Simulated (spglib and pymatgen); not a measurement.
## Zr$_{3}$Au in Pm-3n

Space group Pm-3n (No. 223); a = b = c = 5.508 Å, α = β = γ = 90.00°

```tsv
atom	site	symmetry	x	y	z
Zr	6c	-4m.2	0.0000	0.5000	0.2500
Au	2a	m-3.	0.0000	0.0000	0.0000
```

List all atoms of the conventional cell.

8 atoms, in fractional coordinates:

```csv
atom,x,y,z
Zr,0.0000,0.5000,0.2500
Zr,0.0000,0.5000,0.7500
Zr,0.2500,0.0000,0.5000
Zr,0.5000,0.2500,0.0000
Zr,0.5000,0.7500,0.0000
Zr,0.7500,0.0000,0.5000
Au,0.0000,0.0000,0.0000
Au,0.5000,0.5000,0.5000
```

The structure is the DFT-relaxed one (GGA, GGA+U or r2SCAN) of Materials Project entry mp-11263. Analysis: spglib and pymatgen, 0.01 Å.
